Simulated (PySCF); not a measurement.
Gas-phase reaction: SeF6 + 2 H ⇌ H2Se + 6 F

Method: PySCF energies (xtb for GFN2) plus ideal-gas RRHO corrections (1 bar). † marks an energy on the PBE0/def2-TZVP geometry and frequencies; other levels use their own. MP2 freezes the core. Open shells (unrestricted): H (multiplicity 2), F (multiplicity 2, electronic degeneracy 6); the rest are closed-shell singlets. GFN2 has no spin-polarisation term. Spin-orbit splitting is ignored; it lowers the true energy and changes the entropy of F. Se: all electrons, no relativistic terms. MP2 isn't extrapolated to the basis-set limit; its ΔH°(298 K) is 1152.9 kJ in def2-SVP and 1347.2 kJ in def2-TZVPP. The harmonic model lacks anharmonicity and excited electronic states, which grow with temperature; levels with a mode under 35 cm⁻¹ are left out.

```csv
level,"ΔE electronic, kJ","ΔH°(298 K), kJ","ΔS°(298 K), J/K","ΔG°(1200 K), kJ"
GFN2-xTB,1112,1122,606,413
HF/def2-TZVP†,428,433,639,-325
MP2/def2-TZVPP†,1343,1347,639,590
PBE0/def2-QZVP†,1202,1207,639,450
PBE0/def2-SVP†,1143,1148,639,390
PBE0/def2-TZVP,1191,1195,639,438
```
ΔH° is lowest at HF/def2-TZVP† and highest at MP2/def2-TZVPP†. No reference value is set beside these.
